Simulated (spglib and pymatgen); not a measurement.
Input:

```xyz
6
Lattice="4.4262 0.0000 0.0000 -2.2131 3.8332 0.0000 0.0000 0.0000 7.4091" Properties=species:S:1:pos:R:3 pbc="T T T"
Tb     0.0000     0.0000     5.5512
Tb     0.0000     0.0000     1.8466
Ge     2.2131     1.2777     7.0942
Ge     0.0000     2.5555     3.3897
Au     2.2131     1.2777     3.9510
Au     0.0000     2.5555     0.2465
```

Task: What is the symmetry of this crystal? Give space group, standard cell and sites.

Result: Hexagonal, point group 6mm, Pearson symbol hP6; the primitive cell holds 6 atoms. Sites, in one of the equivalent choices of origin:

Space group P6₃mc (No. 186); a = 4.426 Å, b = 4.426 Å, c = 7.409 Å, α = 90.00°, β = 90.00°, γ = 120.00°

```json
[
 {"atom": "Tb", "site": "2a", "symmetry": "3m.", "x": "0.0000", "y": "0.0000", "z": "0.2492"},
 {"atom": "Ge", "site": "2b", "symmetry": "3m.", "x": "0.3333", "y": "0.6667", "z": "0.4575"},
 {"atom": "Au", "site": "2b", "symmetry": "3m.", "x": "0.3333", "y": "0.6667", "z": "0.0333"}
]
```

The structure is the DFT-relaxed one (GGA, GGA+U or r2SCAN) of Materials Project entry mp-1019278. By spglib and pymatgen, symprec 0.01 Å.
